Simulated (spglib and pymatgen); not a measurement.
**Pr(AgGe)₂ structure problem**

A powder of Pr(AgGe)2 is tetragonal.

Simulated powder pattern, Cu Kα, λ = 1.54184 Å (kinematic, ideal powder, no thermal factors, no anomalous dispersion; the 18 strongest lines at most, above 1 %, up to 2θ = 90°):

| 2θ (°) | I/Imax (%) |
|---|---|
| 31.93 | 34 |
| 32.32 | 9.1 |
| 33.59 | 100 |
| 41.98 | 46 |
| 44.21 | 15 |
| 46.07 | 21 |
| 53.69 | 15 |
| 53.95 | 8.0 |
| 58.46 | 10 |
| 60.87 | 15 |
| 64.08 | 16 |
| 67.65 | 4.5 |
| 71.35 | 21 |
| 78.25 | 5.0 |
| 79.60 | 4.2 |
| 82.89 | 10 |
| 85.47 | 4.0 |
| 89.43 | 6.4 |

Q: Assign Miller indices and find the cell.

A: Centring I, a = 4.305 Å, b = 4.305 Å, c = 11.080 Å, α = 90.00°, β = 90.00°, γ = 90.00°. Lines: 31.93° (103), 32.32° (004), 33.59° (112), 41.98° (200), 44.21° (114), 46.07° (105), 53.69° (213), 53.95° (204), 58.46° (116), 60.87° (220), 64.08° (215), 67.65° (008), 71.35° (312), 78.25° (314), 79.60° (305), 82.89° (208), 85.47° (323), 89.43° (316). The structure behind the pattern has space group I4/mmm (No. 139); the lines alone need not fix it.

Structure: Materials Project mp-5564, relaxed with DFT. Analysis: spglib and pymatgen, 0.01 Å.
